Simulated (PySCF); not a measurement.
Gas-phase reaction: 2 SnCl3 + 3 H2 ⇌ 2 SnH3Cl + 4 Cl

Energies from PySCF (xtb for GFN2), thermal terms from the rigid-rotor harmonic-oscillator model, ideal gas at 1 bar. † marks an energy on the PBE0/def2-TZVP geometry and frequencies; other levels use their own. CCSD(T) freezes the core. Open shells (unrestricted): SnCl3 (multiplicity 2), Cl (multiplicity 2, electronic degeneracy 6); the rest are closed-shell singlets. GFN2 has no spin-polarisation term. Spin-orbit splitting is ignored; it lowers the true energy and changes the entropy of Cl. B3LYP is the form with VWN-RPA correlation. Sn: scalar-relativistic def2 core potential, no spin-orbit coupling. SnCl3, SnH3Cl: computed as isolated molecules; such fragments, hydroxides, amides, oligomers or adducts are transient or little studied in the gas. CCSD(T) isn't extrapolated to the basis-set limit. The harmonic model lacks anharmonicity and excited electronic states, which grow with temperature; levels with a mode under 35 cm⁻¹ are left out. Soft modes under 120 cm⁻¹ make the harmonic entropy rough for SnCl3.

ΔH° and ΔS° at 298 K: B3LYP/def2-TZVP† 977 kJ, 131 J/K; CCSD(T)/def2-SVP† 850 kJ, 131 J/K; GFN2-xTB 1102 kJ, 108 J/K; HF/def2-TZVP† 698 kJ, 131 J/K; PBE/def2-SVP 1040 kJ, 124 J/K.

Q: With the heat capacities included, give log10 K (1 bar) at 500, 600, 1400, 1600, 2500 K from B3LYP/def2-TZVP†, CCSD(T)/def2-SVP†, GFN2-xTB, HF/def2-TZVP†, PBE/def2-SVP.

A: 
| T (K) | B3LYP/def2-TZVP† | CCSD(T)/def2-SVP† | GFN2-xTB | HF/def2-TZVP† | PBE/def2-SVP |
|---|---|---|---|---|---|
| 500 | -95.4 | -82.1 | -109.6 | -66.2 | -102.3 |
| 600 | -78.5 | -67.4 | -90.5 | -54.1 | -84.3 |
| 1400 | -30.1 | -25.3 | -35.8 | -19.6 | -32.7 |
| 1600 | -25.5 | -21.3 | -30.6 | -16.4 | -27.9 |
| 2500 | -13.8 | -11.1 | -17.3 | -7.9 | -15.4 |
